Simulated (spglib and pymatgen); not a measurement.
Space group P4₂/mbc (No. 135); a = 8.802 Å, b = 8.802 Å, c = 6.358 Å, α = 90.00°, β = 90.00°, γ = 90.00°

```
atom  site  symmetry       x       y       z
----  ----  --------  ------  ------  ------
Sn      4d      2.22  0.0000  0.5000  0.2500
Pb      8h       m..  0.1425  0.1610  0.0000
O       8h       m..  0.4039  0.1239  0.0000
O       8g       ..2  0.1653  0.3347  0.2500
```

### Question
List the spots of the zero-order Laue zone for the beam along [011].

### Answer
one of each Friedel pair, out to 0.60 1/Å (kinematic intensities, thin crystal, no double diffraction; above 0.5 % of the strongest):

```
hkl     g (1/Å)  d (Å)  I (%)
------  -------  -----  -----
2 1 -1    0.299  3.347    100
2 -1 1    0.299  3.347    100
0 2 -2    0.388  2.577     45
1 2 -2    0.404  2.473    4.7
1 -2 2    0.404  2.473    4.7
2 2 -2    0.450  2.224     12
2 -2 2    0.450  2.224     12
400       0.454  2.200     43
4 1 -1    0.494  2.024     25
4 -1 1    0.494  2.024     25
3 2 -2    0.516  1.936    8.0
3 -2 2    0.516  1.936    8.0
4 2 -2    0.598  1.673    2.4
4 -2 2    0.598  1.673    2.4
5 1 -1    0.600  1.666    1.6
5 -1 1    0.600  1.666    1.6
```

The structure is the DFT-relaxed one (GGA, GGA+U or r2SCAN) of Materials Project entry mp-22467. Worked out with spglib and pymatgen to 0.01 Å.
